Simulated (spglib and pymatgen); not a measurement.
# Zr2Ni12P7: a form to analyse

Space group P-6 (No. 174); a = b = 8.934 Å, c = 3.567 Å, α = β = 90.00°, γ = 120.00°

| atom | site | symmetry | x | y | z |
|---|---|---|---|---|---|
| Zr | 1e | -6.. | 0.6667 | 0.3333 | 0.0000 |
| Zr | 1b | -6.. | 0.0000 | 0.0000 | 0.5000 |
| Ni | 3j | m.. | 0.2714 | 0.2333 | 0.0000 |
| Ni | 3k | m.. | 0.2415 | 0.4474 | 0.5000 |
| Ni | 3j | m.. | 0.0571 | 0.5100 | 0.0000 |
| Ni | 3k | m.. | 0.3817 | 0.1019 | 0.5000 |
| P | 1c | -6.. | 0.3333 | 0.6667 | 0.0000 |
| P | 3j | m.. | 0.0390 | 0.2542 | 0.0000 |
| P | 3k | m.. | 0.6247 | 0.0766 | 0.5000 |

**Question.** Which reflections appear in the electron diffraction pattern down [210]?

**Answer.** one of each Friedel pair, out to 0.95 1/Å (kinematic intensities, thin crystal, no double diffraction; above 0.5 % of the strongest):

```csv
hkl,g (1/Å),d (Å),I (%)
001,0.280,3.567,0.5
2 -4 0,0.448,2.234,6.1
2 -4 1,0.528,1.893,2.8
2 -4 -1,0.528,1.893,2.8
002,0.561,1.784,100
3 -6 0,0.672,1.489,2.8
2 -4 2,0.717,1.394,2.3
2 -4 -2,0.717,1.394,2.3
3 -6 2,0.875,1.143,1.6
3 -6 -2,0.875,1.143,1.6
4 -8 0,0.895,1.117,2.5
4 -8 1,0.938,1.066,1.5
4 -8 -1,0.938,1.066,1.5
2 -4 3,0.953,1.050,0.7
2 -4 -3,0.953,1.050,0.7
```

Structure: Materials Project mp-18648, relaxed with DFT. Worked out with spglib and pymatgen to 0.01 Å.
